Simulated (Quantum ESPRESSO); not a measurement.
Output of a Quantum ESPRESSO run (abridged):

```
     G-vector sticks info
     --------------------
     sticks:   dense  smooth     PW     G-vecs:    dense   smooth      PW
     Sum        1225     609    193                32231    11363    2007

     bravais-lattice index     =            0
     lattice parameter (alat)  =       6.1963  a.u.
     unit-cell volume          =     237.9014 (a.u.)^3
     number of atoms/cell      =            2
     number of atomic types    =            2
     number of electrons       =        23.00
     number of Kohn-Sham states=           16
     kinetic-energy cutoff     =      50.0000  Ry
     charge density cutoff     =     400.0000  Ry
     scf convergence threshold =      1.0E-10
     mixing beta               =       0.4000
     number of iterations used =            8  plain     mixing
     Exchange-correlation= SLA  PZ   NOGX NOGC
                           (   1   1   0   0   0   0   0)

     crystal axes: (cart. coord. in units of alat)
               a(1) = (   1.000000   0.000000   0.000000 )
               a(2) = (   0.000000   1.000000   0.000000 )
               a(3) = (   0.000000   0.000000   1.000000 )

     reciprocal axes: (cart. coord. in units 2 pi/alat)
               b(1) = (  1.000000  0.000000  0.000000 )
               b(2) = (  0.000000  1.000000  0.000000 )
               b(3) = (  0.000000  0.000000  1.000000 )

     ./ti_lda_v1.4.uspp.F.UPF
     Pseudo is Ultrasoft + core correction, Zval = 12.0
     Using radial grid of  851 points,  6 beta functions with:
     Q(r) pseudized with  6 coefficients,  rinner =    1.000   1.000   1.000
                                                       1.000   1.000

     ./au_lda_v1.uspp.F.UPF
     Pseudo is Ultrasoft + core correction, Zval = 11.0
     Using radial grid of  985 points,  7 beta functions with:
     Q(r) pseudized with  6 coefficients,  rinner =    1.900   1.900   1.900
                                                       1.900   1.900   1.900
                                                       1.900

     atomic species   valence    mass     pseudopotential
     Ti               12.00    47.86700     Ti( 1.00)
     Au               11.00   196.96660     Au( 1.00)

     Starting magnetic structure
     atomic species   magnetization
     Ti              0.083
     Au              0.000

     No symmetry found

   Cartesian axes

     site n.     atom                  positions (alat units)
         1        Ti     tau(   1) = (   0.5105900   0.5045360   0.5115110  )
         2        Au     tau(   2) = (  -0.0105900  -0.0045360  -0.0115110  )

     number of k points=   112  Fermi-Dirac smearing, width (Ry)=  0.0073

     Number of k-points >= 100: set verbosity='high' to print them.

     Dense  grid:    32231 G-vectors     FFT dimensions: (  40,  40,  40)

     Smooth grid:    11363 G-vectors     FFT dimensions: (  27,  27,  27)

     Initial potential from superposition of free atoms

     starting charge      21.9999, renormalised to      23.0000

     negative rho (up, down):  5.049E-04 4.261E-04

     Self-consistent Calculation

     iteration #  1     ecut=    50.00 Ry     beta= 0.40
     Davidson diagonalization with overlap
     ethr =  1.00E-02,  avg # of iterations =  2.1

     negative rho (up, down):  0.000E+00 9.615E-05

     total energy              =    -231.76981284 Ry
     estimated scf accuracy    <       4.93855540 Ry

     total magnetization       =     0.96 Bohr mag/cell
     absolute magnetization    =     0.96 Bohr mag/cell

     iteration #  2     ecut=    50.00 Ry     beta= 0.40
     Davidson diagonalization with overlap
     ethr =  1.00E-02,  avg # of iterations =  3.9

     negative rho (up, down):  3.277E-05 2.987E-04

     total energy              =    -234.11264650 Ry
     estimated scf accuracy    <       4.36712383 Ry

     total magnetization       =     0.12 Bohr mag/cell
     absolute magnetization    =     0.12 Bohr mag/cell

     iteration #  3     ecut=    50.00 Ry     beta= 0.40
     Davidson diagonalization with overlap
     ethr =  1.00E-02,  avg # of iterations =  2.0

     negative rho (up, down):  2.595E-04 5.821E-04

     total energy              =    -233.78428785 Ry
     estimated scf accuracy    <       0.95616367 Ry

     total magnetization       =     0.26 Bohr mag/cell
     absolute magnetization    =     0.26 Bohr mag/cell

   [... 13 blocks of this kind left out ...]

     iteration # 17     ecut=    50.00 Ry     beta= 0.40
     Davidson diagonalization with overlap
     ethr =  4.48E-12,  avg # of iterations =  3.9

     negative rho (up, down):  1.190E-04 1.191E-04

     total energy              =    -234.20419537 Ry
     estimated scf accuracy    <          2.3E-10 Ry

     total magnetization       =    -0.00 Bohr mag/cell
     absolute magnetization    =     0.00 Bohr mag/cell

     iteration # 18     ecut=    50.00 Ry     beta= 0.40
     Davidson diagonalization with overlap
     ethr =  1.01E-12,  avg # of iterations =  2.2

     negative rho (up, down):  1.191E-04 1.191E-04

     Magnetic moment per site  (integrated on atomic sphere of radius R)
     atom   1 (R=0.345)  charge= 10.1275  magn=  0.0000
     atom   2 (R=0.345)  charge=  9.0220  magn=  0.0000

     End of self-consistent calculation

     Number of k-points >= 100: set verbosity='high' to print the bands.

     the Fermi energy is    14.0526 ev

!    total energy              =    -234.20419537 Ry
     estimated scf accuracy    <          2.3E-11 Ry
     smearing contrib. (-TS)   =      -0.00790661 Ry
     internal energy E=F+TS    =    -234.19628876 Ry

     The total energy is F=E-TS. E is the sum of the following terms:
     one-electron contribution =     -31.93147261 Ry
     hartree contribution      =      32.98620745 Ry
     xc contribution           =     -79.83443821 Ry
     ewald contribution        =    -155.41658539 Ry

     total magnetization       =     0.00 Bohr mag/cell
     absolute magnetization    =     0.00 Bohr mag/cell

     convergence has been achieved in  18 iterations

     negative rho (up, down):  1.191E-04 1.191E-04

     Forces acting on atoms (cartesian axes, Ry/au):

     atom    1 type  1   force =    -0.00487524   -0.00212393   -0.00528131
     atom    2 type  2   force =     0.00487524    0.00212393    0.00528131

     Total force =     0.010599     Total SCF correction =     0.000007

     negative rho (up, down):  1.191E-04 1.191E-04
          total   stress  (Ry/bohr**3)                   (kbar)     P=     -113.69
  -0.00077322   0.00000686   0.00001699         -113.75        1.01        2.50
   0.00000686  -0.00077194   0.00000742            1.01     -113.56        1.09
   0.00001699   0.00000742  -0.00077346            2.50        1.09     -113.78

   JOB DONE.
```

What input produced this log?

Other spellings and defaults could give the same log, and not every line can be read from it. The input that was run (DFT, LDA (PZ), plane waves, GBRV 1.5 ultrasoft (LDA) pseudopotentials):

```fortran
&control
 calculation = 'scf'
 outdir = './tmp'
 pseudo_dir = './'
 tprnfor = .true.
 tstress = .true.
/
&system
 ibrav = 0
 nat = 2
 ntyp = 2
 ecutwfc = 50
 ecutrho = 400
 occupations = 'smearing'
 smearing = 'fd'
 degauss = 0.0073499
 nspin = 2
 starting_magnetization(1) = 0.083
/
&electrons
 conv_thr = 1.0d-10
 mixing_beta = 0.4
/
ATOMIC_SPECIES
Ti    47.8670  ti_lda_v1.4.uspp.F.UPF
Au   196.9666  au_lda_v1.uspp.F.UPF
CELL_PARAMETERS angstrom
   3.278940000     0.000000000     0.000000000
   0.000000000     3.278940000     0.000000000
   0.000000000     0.000000000     3.278940000
ATOMIC_POSITIONS crystal
Ti    0.510590000    0.504536000    0.511511000
Au   -0.010590000   -0.004536000   -0.011511000
K_POINTS automatic
6 6 6  0 0 0
```

The starting cell comes from a database of computed structures (which also holds hypothetical and non-ambient phases and stackings), without a prior relaxation at this level. Its atoms were displaced at random from the sites of space group no. 221. The starting moments vanished: the run ended non-magnetic. With a pressure of about -11 GPa the cell is away from its equilibrium volume at this level.
